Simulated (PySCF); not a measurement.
diethyl selenide (C4H10Se), singlet, geometry from GFN2-xTB; PySCF with SVWN5/3-21G.

Here is a job for PySCF.
```python
from pyscf import gto, scf, dft

mol = gto.M(
    atom='''
C     2.628920    0.239951   -0.514784
C     1.164019    0.578068   -0.707328
Se    0.028790   -0.458530    0.540230
C    -1.646611    0.555518    0.290448
C    -2.271901    0.360809   -1.076266
H     2.944126    0.470556    0.501081
H     2.803606   -0.819277   -0.695434
H     3.238174    0.816368   -1.209017
H     0.969307    1.632172   -0.500315
H     0.839215    0.340762   -1.721815
H    -1.409875    1.604561    0.479191
H    -2.309376    0.195954    1.079082
H    -2.468536   -0.693371   -1.259213
H    -1.617887    0.732459   -1.862158
H    -3.214180    0.903747   -1.131634
''',
    basis='3-21g',
    charge=0,
    spin=0,
    verbose=4,
    symmetry=True,
)

mf = dft.RKS(mol)
mf.xc = 'lda,vwn'
mf.kernel()
mf.analyze()
```

It wrote (shortened):

```
PySCF version 2.14.0

[INPUT] verbose = 4
[INPUT] num. atoms = 15
[INPUT] num. electrons = 68
[INPUT] charge = 0
[INPUT] spin (= nelec alpha-beta = 2S) = 0
[INPUT] symmetry True subgroup None
[INPUT] Mole.unit = angstrom
[INPUT] Symbol           X                Y                Z      unit          X                Y                Z       unit  Magmom
[INPUT]  1 C      2.628920000000   0.239951000000  -0.514784000000 AA    4.967938803392   0.453441673316  -0.972800773308 Bohr   0.0
[INPUT]  2 C      1.164019000000   0.578068000000  -0.707328000000 AA    2.199677113790   1.092390201375  -1.336656200236 Bohr   0.0
[INPUT]  3 Se     0.028790000000  -0.458530000000   0.540230000000 AA    0.054405215126  -0.866496119897   1.020886744274 Bohr   0.0
[INPUT]  4 C     -1.646611000000   0.555518000000   0.290448000000 AA   -3.111643823696   1.049776877266   0.548867173428 Bohr   0.0
[INPUT]  5 C     -2.271901000000   0.360809000000  -1.076266000000 AA   -4.293270672125   0.681830193278  -2.033847977181 Bohr   0.0
[INPUT]  6 H      2.944126000000   0.470556000000   0.501081000000 AA    5.563591816211   0.889221966271   0.946905856223 Bohr   0.0
[INPUT]  7 H      2.803606000000  -0.819277000000  -0.695434000000 AA    5.298047501187  -1.548209150155  -1.314179797711 Bohr   0.0
[INPUT]  8 H      3.238174000000   0.816368000000  -1.209017000000 AA    6.119262003687   1.542711936859  -2.284711009943 Bohr   0.0
[INPUT]  9 H      0.969307000000   1.632172000000  -0.500315000000 AA    1.831724760624   3.084358068184  -0.945458326012 Bohr   0.0
[INPUT] 10 H      0.839215000000   0.340762000000  -1.721815000000 AA    1.585886509627   0.643946853659  -3.253758787168 Bohr   0.0
[INPUT] 11 H     -1.409875000000   1.604561000000   0.479191000000 AA   -2.664277619871   3.032180840158   0.905539751356 Bohr   0.0
[INPUT] 12 H     -2.309376000000   0.195954000000   1.079082000000 AA   -4.364088158644   0.370299393013   2.039169445948 Bohr   0.0
[INPUT] 13 H     -2.468536000000  -0.693371000000  -1.259213000000 AA   -4.664856968629  -1.310281292716  -2.379567702492 Bohr   0.0
[INPUT] 14 H     -1.617887000000   0.732459000000  -1.862158000000 AA   -3.057363330494   1.384146907473  -3.518968620668 Bohr   0.0
[INPUT] 15 H     -3.214180000000   0.903747000000  -1.131634000000 AA   -6.073919915055   1.707834315897  -2.138478333246 Bohr   0.0

nuclear repulsion = 356.847488189485
point group symmetry = C1
symmetry origin: [0. 0. 0.]
symmetry axis x: [1. 0. 0.]
symmetry axis y: [0. 1. 0.]
symmetry axis z: [0. 0. 1.]
num. orbitals of irrep A = 78
number of shells = 50
number of NR pGTOs = 144
number of NR cGTOs = 78
basis = 3-21g
ecp = {}

******** <class 'pyscf.dft.rks.RKS'> ********
method = RKS
initial guess = minao
damping factor = 0
level_shift factor = 0
DIIS = <class 'pyscf.scf.diis.CDIIS'>
diis_start_cycle = 1
diis_space = 8
diis_damp = 0
SCF conv_tol = 1e-09
SCF conv_tol_grad = None
SCF max_cycles = 50
direct_scf = True
direct_scf_tol = 1e-13
XC library pyscf.dft.libxc version 7.1.2
    S. Lehtola, C. Steigemann, M. J. T. Oliveira, and M. A. L. Marques,  SoftwareX 7, 1–5 (2018)
XC functionals = lda,vwn
    P. A. M. Dirac,  Math. Proc. Cambridge Philos. Soc. 26, 376 (1930)
    F. Bloch,  Z. Phys. 57, 545 (1929)
    S. H. Vosko, L. Wilk, and M. Nusair,  Can. J. Phys. 58, 1200 (1980)
radial grids:
    Treutler-Ahlrichs [JCP 102, 346 (1995); DOI:10.1063/1.469408] (M4) radial grids

becke partition: Becke, JCP 88, 2547 (1988); DOI:10.1063/1.454033
pruning grids: <function nwchem_prune>
grids dens level: 3
symmetrized grids: True
atomic radii adjust function: <function treutler_atomic_radii_adjust>
small_rho_cutoff = 0
Set gradient conv threshold to 3.16228e-05
Initial guess from minao.
tot grids = 174976
init E= -2540.52711296446
  HOMO = -0.285954374527662  LUMO = -0.0951579948942991  gap/eV = 5.19183
cycle= 1 E= -2542.77892266268  delta_E= -2.25  |g|= 0.518  |ddm|= 3.55
  HOMO = -0.101601288313686  LUMO = 0.0627647092920292  gap/eV = 4.47263
cycle= 2 E= -2542.72819545429  delta_E= 0.0507  |g|= 0.685  |ddm|=  1.5
  HOMO = -0.153261536732478  LUMO = 0.00906929898841136  gap/eV = 4.41725
cycle= 3 E= -2542.85412228566  delta_E= -0.126  |g|= 0.072  |ddm|= 0.811
  HOMO = -0.164991926061088  LUMO = 0.00303918677382065  gap/eV = 4.57236
cycle= 4 E= -2542.85569367264  delta_E= -0.00157  |g|= 0.0255  |ddm|= 0.163
  HOMO = -0.163535514403441  LUMO = 0.00316048101329014  gap/eV = 4.53603
cycle= 5 E= -2542.85588159333  delta_E= -0.000188  |g|= 0.00837  |ddm|= 0.0367
  HOMO = -0.16292115087072  LUMO = 0.00380164438421682  gap/eV = 4.53676
cycle= 6 E= -2542.85589880507  delta_E= -1.72e-05  |g|= 0.00108  |ddm|= 0.0101
  HOMO = -0.163085642335785  LUMO = 0.0036616276757635  gap/eV = 4.53742
cycle= 7 E= -2542.85589916937  delta_E= -3.64e-07  |g|= 0.000279  |ddm|= 0.00211
  HOMO = -0.163089337614641  LUMO = 0.00365557178671416  gap/eV = 4.53736
cycle= 8 E= -2542.8558991889  delta_E= -1.95e-08  |g|= 0.000139  |ddm|= 0.000592
  HOMO = -0.163091222882806  LUMO = 0.00365464468758292  gap/eV = 4.53739
cycle= 9 E= -2542.8558991943  delta_E= -5.4e-09  |g|= 1.37e-05  |ddm|= 0.000183
  HOMO = -0.163091943571478  LUMO = 0.00365356469228439  gap/eV = 4.53738
cycle= 10 E= -2542.85589919438  delta_E= -7.69e-11  |g|= 3.29e-06  |ddm|= 3.34e-05
  HOMO = -0.163092152252038  LUMO = 0.00365340578979945  gap/eV = 4.53738
Extra cycle  E= -2542.85589919437  delta_E= 1.23e-11  |g|= 4.11e-06  |ddm|= 1.13e-05
converged SCF energy = -2542.85589919437
**** SCF Summaries ****
Total Energy =                       -2542.855899194368249
Nuclear Repulsion Energy =             356.847488189485432
One-electron Energy =                -4253.330197875604426
Two-electron Energy =                 1353.626810491750575
Two-electron Coulomb Energy =         1461.142569448549693
DFT Exchange-Correlation Energy =     -107.515758956799218
HOMO-LUMO gap [eV] =                     4.537377746996745
**** MO energy ****
MO #1   energy= -448.320166186815  occ= 2
MO #2   energy= -56.9916993018511  occ= 2
MO #3   energy= -51.0600683810847  occ= 2
MO #4   energy= -51.0586245337797  occ= 2
MO #5   energy= -51.0548999902544  occ= 2
MO #6   energy= -9.73775458391849  occ= 2
MO #7   energy= -9.73694059283012  occ= 2
MO #8   energy= -9.70756161581856  occ= 2
MO #9   energy= -9.70419536361186  occ= 2
MO #10  energy= -7.40518325527528  occ= 2
MO #11  energy= -5.38825742885606  occ= 2
MO #12  energy= -5.38357645082322  occ= 2
MO #13  energy= -5.37086204821017  occ= 2
MO #14  energy= -1.81969708452842  occ= 2
MO #15  energy= -1.81600067866773  occ= 2
MO #16  energy= -1.80580481030873  occ= 2
MO #17  energy= -1.80241035891587  occ= 2
MO #18  energy= -1.80222035702146  occ= 2
MO #19  energy= -0.721593518931044 occ= 2
MO #20  energy= -0.689125153436293 occ= 2
MO #21  energy= -0.610022370316998 occ= 2
MO #22  energy= -0.551115951945685 occ= 2
MO #23  energy= -0.507280461242544 occ= 2
MO #24  energy= -0.412291021424744 occ= 2
MO #25  energy= -0.405663539716967 occ= 2
MO #26  energy= -0.395987589080539 occ= 2
MO #27  energy= -0.367193378188232 occ= 2
MO #28  energy= -0.340638717457734 occ= 2
MO #29  energy= -0.33904612580358  occ= 2
MO #30  energy= -0.315833225242989 occ= 2
MO #31  energy= -0.304962753260403 occ= 2
MO #32  energy= -0.278569043077144 occ= 2
MO #33  energy= -0.250198887543412 occ= 2
MO #34  energy= -0.163092152252038 occ= 2
MO #35  energy= 0.00365340578979945 occ= 0
MO #36  energy= 0.0372134678777667 occ= 0
MO #37  energy= 0.0786312282810673 occ= 0
MO #38  energy= 0.114614157949865  occ= 0
MO #39  energy= 0.116393560011775  occ= 0
MO #40  energy= 0.131639328961282  occ= 0
MO #41  energy= 0.152836072729192  occ= 0
MO #42  energy= 0.156942647905612  occ= 0
 ** Mulliken pop on meta-lowdin orthogonal AOs  **
 ** Mulliken pop  **
 ** Mulliken atomic charges  **
charge of    0C =     -0.33548
charge of    1C =     -0.28901
charge of    2Se =      0.06173
charge of    3C =     -0.28993
charge of    4C =     -0.33560
charge of    5H =      0.12000
charge of    6H =      0.11844
charge of    7H =      0.12148
charge of    8H =      0.11640
charge of    9H =      0.11781
charge of   10H =      0.11808
charge of   11H =      0.12758
charge of   12H =      0.12031
charge of   13H =      0.11175
charge of   14H =      0.11642
Dipole moment(X, Y, Z, Debye): -0.24494,  1.22983, -0.95432
```
